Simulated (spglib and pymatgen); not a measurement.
Ca(MnAs)$_{2}$: a form to analyse

This cell was written in a non-standard basis with a shifted origin.

```
CELL_PARAMETERS angstrom
     -4.00034     0.00000    -6.99554
     -4.00034     0.00000     6.99554
      2.00017     3.46440     6.99554
ATOMIC_POSITIONS crystal
  As 0.43720 0.63293 0.32186
  As 0.70810 0.69536 0.98852
  As 0.20810 0.19536 0.98852
  As 0.93720 0.13293 0.32186
  Ca 0.57265 0.16414 0.65519
  Ca 0.07265 0.66414 0.65519
  Mn 0.26472 0.80541 0.32186
  Mn 0.76472 0.30541 0.32186
  Mn 0.38059 0.02288 0.98852
  Mn 0.88059 0.52288 0.98852
```

Problem. Find the space group, the conventional cell and the occupied Wyckoff positions.

Solution. Trigonal, point group -3m, Pearson symbol hP5; the primitive cell holds 5 atoms. Sites, in one of the equivalent choices of origin:

Space group P-3m1 (No. 164); a = 4.000 Å, b = 4.000 Å, c = 6.996 Å, α = 90.00°, β = 90.00°, γ = 120.00°

```tsv
atom	site	symmetry	x	y	z
Ca	1a	-3m.	0.0000	0.0000	0.0000
Mn	2d	3m.	0.6667	0.3333	0.3841
As	2d	3m.	0.3333	0.6667	0.2709
```

The structure is the DFT-relaxed one (GGA, GGA+U or r2SCAN) of Materials Project entry mp-5498. By spglib and pymatgen, symprec 0.01 Å.
